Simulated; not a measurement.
# 4-layer 2H-ZrBr2 (2H stacking) in a perpendicular field, part 3 of 3

Wanted: the out-of-plane response of the 4-layer 2H-ZrBr2 (2H stacking). A positive field points along +c.

Plane-wave DFT, PBE-D3(BJ), built-in PAW (set soft_1); PAW set soft_1.

So far. Step 5 (Atoms held, field -0.1 V/Å): The dipole is -0.129 e·Å, and the gap 0.332 eV. Step 6 (Single point, field 0.2 V/Å): The dipole is 0.269 e·Å, and the gap 0.120 eV.

## Step 7: Atoms held, field 0.3 V/Å

Input file input.yaml:

```yaml
crystal:
  lattice:
    - [3.5166701978, 0.0, 0.0]
    - [-1.7583350989, 3.045525728, 0.0]
    - [0.0, 0.0, 42.220466328]
  atoms:
    - { symbol: Br, position: [0.3333333333, 0.6666666667, 0.2131667597] }
    - { symbol: Zr, position: [0.0, 0.0, 0.256668358] }
    - { symbol: Br, position: [0.3333333333, 0.6666666667, 0.3000606707] }
    - { symbol: Br, position: [0.0, 0.0, 0.3755343114] }
    - { symbol: Zr, position: [0.3333333333, 0.6666666667, 0.4188920447] }
    - { symbol: Br, position: [0.0, 0.0, 0.4622462229] }
    - { symbol: Br, position: [0.3333333333, 0.6666666667, 0.5377537771] }
    - { symbol: Zr, position: [0.0, 0.0, 0.5811079553] }
    - { symbol: Br, position: [0.3333333333, 0.6666666667, 0.6244656886] }
    - { symbol: Br, position: [0.0, 0.0, 0.6999393293] }
    - { symbol: Zr, position: [0.3333333333, 0.6666666667, 0.743331642] }
    - { symbol: Br, position: [0.0, 0.0, 0.7868332403] }
kpoints:
  mp_grid: { grid: [12, 12, 1] }
  band_path:
    path: [[0, 0, 0], [0.5, 0, 0], [0.33333333, 0.33333333, 0], [0, 0, 0]]
    npoints: 16
hamiltonian:
  xc: pbe
  dispersion: d3bj
  pseudopotentials: { kind: paw, paw: { folder: soft_1 } }
scf:
  occupations: { method: fermi_dirac, width: 0.02585 }
  convergence: { dr2_threshold: 1.0e-10 }
efield:
  axis: 3
  dipole_correction: true
  ramp_position: 0.97
  ramp_width: 0.06
  amplitude: 0.3
output:
  write_potential: true
  write_density: true
  volumetric_format: npy
```

Started as:

```bash
dft run input.yaml --threads 4 --pin off --max-ram 12288MiB --backend cpu --events-out ev --progress --plain --runs-dir out
```

Numbers of over 12 decimals in the logs are rounded to 6 here.

Log:

```text
[...]
Crystal: 12 atoms, lattice volume = 452.186 Å³
Basis set: ecut = 420 eV, 8775 PW (Γ)
Bands: 64, of which v1, the nominal top of the filled ones, is band 52 counted from 1 (51 counted from 0)
Symmetry: 6 space group operations
k-points: 19 of 144 (time reversal used)
[...]
k-point 0: bands = [... 48 lower, 3.8398, 4.1932, 4.4404, 4.7041, 5.7033, 5.7033, 5.9699, 5.9699, ... 8 higher]
  k-point 1: bands = [... 48 lower, 3.8673, 4.1955, 4.4323, 4.6807, 5.5913, 5.7574, 5.8825, 6.0236, ... 8 higher]
  k-point 2: bands = [... 48 lower, 3.8547, 4.1299, 4.3578, 4.5866, 5.4412, 5.7736, 5.9463, 6.0145, ... 8 higher]
  k-point 18: bands = [... 48 lower, 4.5454, 4.8044, 5.0319, 5.2681, 6.4075, 6.5027, 6.7500, 6.7603, ... 8 higher]
[key lines of the parts left out:]
SCF converged after 17 iterations
Free energy (F): -39020.681579 eV
Fermi energy:    5.290184 eV
Dipole field:    D = 0.167957 V/Å  (p = 0.419713 e·Å, saw-weighted, corrected)
```

The job ended after 23 s (4 threads of AMD EPYC 9R14 (Zen 4), shared host; peak memory 1.4 GiB).

The dipole is 0.420 e·Å, and the gap 0.059 eV.

## Step 8: Response, atoms held

This step: plane-wave DFT, PBE-D3(BJ), built-in PAW (set soft_1); response to a field along the normal, atoms held; PAW set soft_1.

The dipoles give the slope, and the difference of two potentials shows where the field is screened.

This step gave:

| Item | Value |
| --- | --- |
| equivalent conductor thickness p/(ε₀AE) | 21.79 Å |
| distance between the outer atoms | 24.22 Å |

The dipole of the cell by applied field:

```
applied field (V/Å)  dipole of the cell (e·Å)
             -0.100                    -0.129
              0.000                    8.2e-7
              0.100                     0.129
              0.200                     0.269
              0.300                     0.420
```

Local field over the applied field, running mean. From the potentials at -0.1 and 0.1 V/Å; running mean over 2.8 Å. Table of local field over applied field by z:

```
z (Å)  local field over applied field
    6                           0.964
    8                           0.497
   10                           0.107
   12                           0.113
   14                           0.364
   16                           0.170
   18                          0.0960
   20                           0.271
   22                           0.305
   24                          0.0966
   26                           0.140
   28                           0.369
   30                           0.131
   32                           0.104
   34                           0.426
   36                           0.945
```

The induced electron density oscillates, so the rows of the table below give means over windows of 1 Å about each position, cut where the curve ends. Its maxima inside the range that stand out by 2 % of the span (Å: e/Å³ per V/Å): 8.1: 0.00360, 10.6: 4.7e-4, 11.7: 8.7e-4, 15.0: 0.00278, 17.4: 3.4e-4, 18.6: 9.0e-4, 21.8: 0.00279, 24.2: 3.2e-4, 25.5: 8.9e-4, 28.7: 0.00277, 31.1: 2.8e-4, 32.4: 0.00103. Its minima: 9.8: -0.00103, 11.1: -2.8e-4, 13.5: -0.00277, 16.7: -8.9e-4, 18.0: -3.2e-4, 20.4: -0.00279, 23.6: -9.0e-4, 24.8: -3.4e-4, 27.3: -0.00278, 30.5: -8.7e-4, 31.7: -4.7e-4, 34.2: -0.00360.

Electrons, planar mean, per unit field. Induced electron density against z; means over each step:

```
z (Å)  induced electron density (e/Å³ per V/Å)
    5                                   2.2e-5
    6                                   1.6e-4
    7                                  0.00110
    8                                  0.00304
    9                                   9.3e-4
   10                                  -4.9e-4
   11                                   9.5e-5
   12                                   3.0e-4
   13                                 -0.00156
   14                                 -0.00117
   15                                  0.00220
   16                                   5.8e-4
   17                                  -3.2e-4
   18                                   4.2e-5
   19                                   1.1e-4
   20                                 -0.00185
   21                                  -5.1e-4
   22                                  0.00214
   23                                   2.9e-4
   24                                  -1.9e-4
   25                                   1.4e-4
   26                                  -1.6e-4
   27                                 -0.00207
   28                                   1.9e-4
   29                                  0.00196
   30                                   1.3e-5
   31                                  -1.4e-4
   32                                   2.9e-4
   33                                  -4.7e-4
   34                                 -0.00280
   35                                 -0.00159
   36                                  -2.5e-4
   37                                  -3.4e-5
```

The smaller of the gaps on the path and on the k-mesh, counted as 0 under 0.03 eV. Table of gap by applied field:

```
applied field (V/Å)  gap (eV)
             -0.100     0.332
              0.000     0.604
              0.100     0.332
              0.200     0.120
              0.300    0.0593
```

By hand: between -0.1 and 0.1 V/Å the dipole changes by 0.2579 e·Å, a slope of 1.290 e·Å²/V. A perfect conductor of thickness t has p = ε₀AEt, so t = 180.95 × 1.290 / 10.710 = 21.79 Å (e/ε₀ = 180.95 V·Å, A in Å²).

The induced dipole is that of a conductor 21.79 Å thick.

## Step 9: Outcome

```
gap without field                          : 0.604 eV
ionisation energy, upper face              : 3.62 eV
electron affinity, upper face              : 3.02 eV
equivalent conductor thickness, atoms held : 21.8 Å
```

The induced dipole equals that of a perfect conductor 21.79 Å thick, while the outer atoms lie 24.22 Å apart; an out-of-plane ε follows only once a thickness t is chosen, by 1 − 1/ε = 21.79 Å / t. The gap goes from 0.60 eV to 0.06 eV at 0.3 V/Å. With the field reversed the gap is 0.33 eV at -0.1 V/Å. Semilocal functionals give gaps that are too small, and excitons are not included. Spin-orbit coupling is left out.

[Logs are printed without paths, hosts, clocks, repeated set-up lines and the standing remarks that a program may print on its own settings, such as how far it seeks lower states.]

[Hosts, paths, dates, database ids (printed as entryN), source tags and the programs' standing remarks are cut or masked in the printed files.]

[Maps of the electrostatic potential energy from the program leave out the sawtooth potential of an applied field or a dipole correction, so their vacuum need not be flat; planar profiles and work functions include it.]
